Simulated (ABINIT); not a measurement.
A user runs ABINIT on Li₃SbS₄ (P-43m, 8 atoms in the cell) and asks whether the run is sound. The aim is a self-consistent single point with DFT, LDA (PW92), plane waves, norm-conserving pseudopotentials (PseudoDojo nc-sr-04 LDA standard).

Cell that was meant: a = 6.1621 Å, b = 6.1621 Å, c = 6.1621 Å, α = 90.00°, β = 90.00°, γ = 90.00°.

Part of the input:

```
ntypat 3
znucl 3 51 16
typat 1 1 1 2 3 3 3 3
xred
         0.0000000000    0.0000000000    5.8223028818
         5.8223028818    0.0000000000    0.0000000000
         0.0000000000    5.8223028818    0.0000000000
```

Output (repeated stretches shortened):

```
 Symmetries : space group R3 m (#160); Bravais hR (rhombohedral)

 -outvars: echo values of preprocessed input variables --------
   [... lines left out ...]
         ecut(hartree)=     42.000   => boxcut(ratio)=   2.11942

12 -1012 1 -1 1944                            pspcod,pspxc,lmax,lloc,mmax
     nproj     2     2     0

12 -1012 2 -1 1418                            pspcod,pspxc,lmax,lloc,mmax
     nproj     2     2     2

12 -1012 2 -1 1132                            pspcod,pspxc,lmax,lloc,mmax
     nproj     2     2     2

   3.29410410E+03                                ecore*ucvol(ha*bohr**3)

_setup2: Arith. and geom. avg. npw (full set) are   20506.852   20506.825
--- !BeginCycle
solver: {iscf: 7, nstep: 60, nline: 4, wfoptalg: 0, }
tolerances: {tolvrs: 1.00E-12, }
...

     iter   Etot(hartree)      deltaE(h)  residm     vres2
 ETOT  1  -148.38449082766    -1.484E+02 1.161E+00 4.753E+04
 ETOT  2  -150.94862737181    -2.564E+00 1.307E-02 3.227E+04
 ETOT  3  -152.04384178236    -1.095E+00 2.401E-02 1.193E+04
 ETOT  4  -152.46171838934    -4.179E-01 8.470E-03 5.016E+03
 ETOT  5  -152.73328563713    -2.716E-01 3.452E-03 6.061E+02
   [... 14 lines left out ...]
 ETOT 20  -152.77182838100    -2.643E-12 3.596E-07 1.013E-10
 ETOT 21  -152.77182838101    -1.057E-11 3.173E-07 2.554E-11
 ETOT 22  -152.77182838101     8.441E-12 1.308E-07 3.412E-11
 ETOT 23  -152.77182838099     1.330E-11 1.161E-07 3.585E-13
 At SCF step   23       vres2   =  3.59E-13 < tolvrs=  1.00E-12 =>converged.

 Cartesian components of stress tensor (hartree/bohr^3)
  sigma(1 1)= -2.59963976E-03  sigma(3 2)=  1.09932877E-04
  sigma(2 2)= -2.59963976E-03  sigma(3 1)=  1.09932877E-04
  sigma(3 3)= -2.59963976E-03  sigma(2 1)=  1.09932877E-04

 ----iterations are completed or convergence reached----

 reduced coordinates (array xred) for    8 atoms
       0.000000000000      0.000000000000      5.822302881800
       5.822302881800      0.000000000000      0.000000000000
       0.000000000000      5.822302881800      0.000000000000
       0.000000000000      0.000000000000      0.000000000000
       2.565772433900      2.565772433900      2.565772433900
   [... lines left out ...]
 Fermi (or HOMO) energy (hartree) =  -0.05016   Average Vxc (hartree)=  -0.27050
 Fermi (or HOMO) energy (eV) =  -1.36481   Average Vxc (eV)=  -7.36070
total_energy        : -1.52771828380992E+02
   [... lines left out ...]
total_energy_eV     : -4.15713286506922E+03
band_energy         : -3.27680207709613E+01
...

-Cartesian components of stress tensor (GPa)         [Pressure=  7.6484E+01 GPa]
- sigma(1 1)= -7.64840294E+01  sigma(3 2)=  3.23433637E+00
- sigma(2 2)= -7.64840294E+01  sigma(3 1)=  3.23433637E+00
- sigma(3 3)= -7.64840294E+01  sigma(2 1)=  3.23433637E+00

 Calculation completed.
```

**Question.** Is this run sound? If not, what is wrong?

**Answer.** The run is not sound. The fault is fractional and Cartesian coordinates mixed up. The same three numbers mean different points as fractional and as Cartesian coordinates. To fix it, make label and numbers agree, by changing either. The run converged in 23 iterations without an error; against the sound input the free energy goes up by 12.7 eV/atom, the pressure goes from -1.88 to 76.48 GPa, the largest force goes from 0.432 to 168.7 eV/Å and no clean gap remains on the mesh (levels overlap or are partly filled), against 2.49 eV before.

The sound input it was made from differs as follows (other fixes are possible):
```diff
-xred
+xcart
```

With that input, the run converged in 15 iterations: free energy E − TS -4258.41 eV; top of the valence band (on the code's own zero) -1.06 eV; gap on the k-point mesh 2.49 eV; pressure -1.88 GPa; largest force (vector length) 0.432 eV/Å (DFT, LDA (PW92), plane waves, norm-conserving pseudopotentials (PseudoDojo nc-sr-04 LDA standard)).

On the sound input: the starting cell comes from a database of computed structures (which also holds hypothetical and non-ambient phases and stackings), without a prior relaxation at this level. Spin-orbit coupling is off.
